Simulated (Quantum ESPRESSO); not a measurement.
Output of a Quantum ESPRESSO run (abridged):

```
     Message from routine setup:
     using ibrav=0 with symmetry is DISCOURAGED, use correct ibrav instead
     G-vector sticks info
     --------------------
     sticks:   dense  smooth     PW     G-vecs:    dense   smooth      PW
     Sum        2053    1027    301                60375    21331    3479

     bravais-lattice index     =            0
     lattice parameter (alat)  =       8.5786  a.u.
     unit-cell volume          =     446.4180 (a.u.)^3
     number of atoms/cell      =            2
     number of atomic types    =            2
     number of electrons       =        16.00
     number of Kohn-Sham states=           12
     kinetic-energy cutoff     =      50.0000  Ry
     charge density cutoff     =     400.0000  Ry
     scf convergence threshold =      1.0E-09
     mixing beta               =       0.7000
     number of iterations used =            8  plain     mixing
     Exchange-correlation= SLA  PW   PBE  PBE
                           (   1   4   3   4   0   0   0)

     crystal axes: (cart. coord. in units of alat)
               a(1) = (   0.000000   0.707107   0.707107 )
               a(2) = (   0.707107   0.000000   0.707107 )
               a(3) = (   0.707107   0.707107   0.000000 )

     reciprocal axes: (cart. coord. in units 2 pi/alat)
               b(1) = ( -0.707107  0.707107  0.707107 )
               b(2) = (  0.707107 -0.707107  0.707107 )
               b(3) = (  0.707107  0.707107 -0.707107 )

     ./mg_pbe_v1.4.uspp.F.UPF
     Pseudo is Ultrasoft, Zval = 10.0
     Using radial grid of  821 points,  7 beta functions with:
     Q(r) pseudized with  8 coefficients,  rinner =    1.200   1.200   1.200
                                                       1.200   1.200

     ./Te_pbe_v1.uspp.F.UPF
     Pseudo is Ultrasoft + core correction, Zval =  6.0
     Using radial grid of  891 points,  5 beta functions with:
     Q(r) pseudized with  6 coefficients,  rinner =    1.800   1.800   1.800
                                                       1.800   1.800

     atomic species   valence    mass     pseudopotential
     Mg               10.00    24.30500     Mg( 1.00)
     Te                6.00   127.60000     Te( 1.00)

     24 Sym. Ops. (no inversion) found

   Cartesian axes

     site n.     atom                  positions (alat units)
         1        Mg     tau(   1) = (   0.0000000   0.0000000   0.0000000  )
         2        Te     tau(   2) = (   0.3535534   0.3535534   0.3535534  )

     number of k points=    20  Fermi-Dirac smearing, width (Ry)=  0.0037
                       cart. coord. in units 2pi/alat
        k(    1) = (   0.0000000   0.0000000   0.0000000), wk =   0.0058309
        k(    2) = (   0.1010153   0.1010153  -0.1010153), wk =   0.0466472
        k(    3) = (   0.2020305   0.2020305  -0.2020305), wk =   0.0466472
   [... 17 lines left out ...]

     Dense  grid:    60375 G-vectors     FFT dimensions: (  60,  60,  60)

     Smooth grid:    21331 G-vectors     FFT dimensions: (  40,  40,  40)

     Initial potential from superposition of free atoms

     starting charge      15.6996, renormalised to      16.0000

     Self-consistent Calculation

     iteration #  1     ecut=    50.00 Ry     beta= 0.70
     Davidson diagonalization with overlap
     ethr =  1.00E-02,  avg # of iterations =  7.0

     Threshold (ethr) on eigenvalues was too large:
     Diagonalizing with lowered threshold

     Davidson diagonalization with overlap
     ethr =  8.09E-04,  avg # of iterations =  1.0

     total energy              =    -151.91578047 Ry
     estimated scf accuracy    <       0.12865218 Ry

     iteration #  2     ecut=    50.00 Ry     beta= 0.70
     Davidson diagonalization with overlap
     ethr =  8.04E-04,  avg # of iterations =  2.0

     total energy              =    -151.94929718 Ry
     estimated scf accuracy    <       0.01389715 Ry

     iteration #  3     ecut=    50.00 Ry     beta= 0.70
     Davidson diagonalization with overlap
     ethr =  8.69E-05,  avg # of iterations =  2.4

     total energy              =    -151.95149347 Ry
     estimated scf accuracy    <       0.00046928 Ry

   [... 2 blocks of this kind left out ...]

     iteration #  6     ecut=    50.00 Ry     beta= 0.70
     Davidson diagonalization with overlap
     ethr =  1.32E-09,  avg # of iterations =  3.6

     total energy              =    -151.95152039 Ry
     estimated scf accuracy    <       0.00000002 Ry

     iteration #  7     ecut=    50.00 Ry     beta= 0.70
     Davidson diagonalization with overlap
     ethr =  1.04E-10,  avg # of iterations =  2.0

     End of self-consistent calculation

          k = 0.0000 0.0000 0.0000 (  2685 PWs)   bands (ev):

   -72.0288 -38.7983 -38.7983 -38.7983  -7.2308   3.0187   3.0187   3.0187
     5.5304   8.4677   8.4677   8.4677

          k = 0.1010 0.1010-0.1010 (  2698 PWs)   bands (ev):

   -72.0288 -38.7984 -38.7983 -38.7983  -7.1302   2.0535   2.9263   2.9263
     6.2851   8.4681   8.6880   8.6880

   [... 18 blocks of this kind left out ...]

     the Fermi energy is     4.2788 ev

!    total energy              =    -151.95152039 Ry
     estimated scf accuracy    <          3.7E-10 Ry
     smearing contrib. (-TS)   =      -0.00000000 Ry
     internal energy E=F+TS    =    -151.95152039 Ry

     The total energy is F=E-TS. E is the sum of the following terms:
     one-electron contribution =    -121.84255377 Ry
     hartree contribution      =      60.61836103 Ry
     xc contribution           =     -31.39901548 Ry
     ewald contribution        =     -59.32831217 Ry

     convergence has been achieved in   7 iterations

     Forces acting on atoms (cartesian axes, Ry/au):

     atom    1 type  1   force =    -0.00000000   -0.00000000    0.00000000
     atom    2 type  2   force =     0.00000000    0.00000000    0.00000000

     Total force =     0.000000     Total SCF correction =     0.000000

          total   stress  (Ry/bohr**3)                   (kbar)     P=       15.01
   0.00010203  -0.00000000  -0.00000000           15.01       -0.00       -0.00
  -0.00000000   0.00010203  -0.00000000           -0.00       15.01       -0.00
  -0.00000000   0.00000000   0.00010203           -0.00        0.00       15.01

   JOB DONE.
```

Question: Reconstruct the input of this run.

Answer: Other spellings and defaults could give the same log, and not every line can be read from it. The input that was run (DFT, PBE, plane waves, SSSP 1.1.2 precision (PBE) pseudopotentials):

```fortran
&control
  calculation = 'scf',
  prefix = 'run',
  outdir = './tmp',
  pseudo_dir = './',
  tprnfor = .true.,
  tstress = .true.,
/
&system
  ibrav = 0,
  nat = 2,
  ntyp = 2,
  ecutwfc = 50,
  ecutrho = 400,
  occupations = 'smearing',
  smearing = 'fermi-dirac',
  degauss = 0.0036749,
/
&electrons
  conv_thr = 1.0d-9,
  mixing_beta = 0.7,
/
ATOMIC_SPECIES
Mg    24.3050  mg_pbe_v1.4.uspp.F.UPF
Te   127.6000  Te_pbe_v1.uspp.F.UPF
ATOMIC_POSITIONS angstrom
Mg    0.000000000    0.000000000    0.000000000
Te    1.605000000    1.605000000    1.605000000
K_POINTS automatic
7 7 7  0 0 0
CELL_PARAMETERS bohr
   0.000000000     6.066020860     6.066020860
   6.066020860     0.000000000     6.066020860
   6.066020860     6.066020860     0.000000000
```

The starting cell has typed, rounded lattice constants, without a prior relaxation at this level.
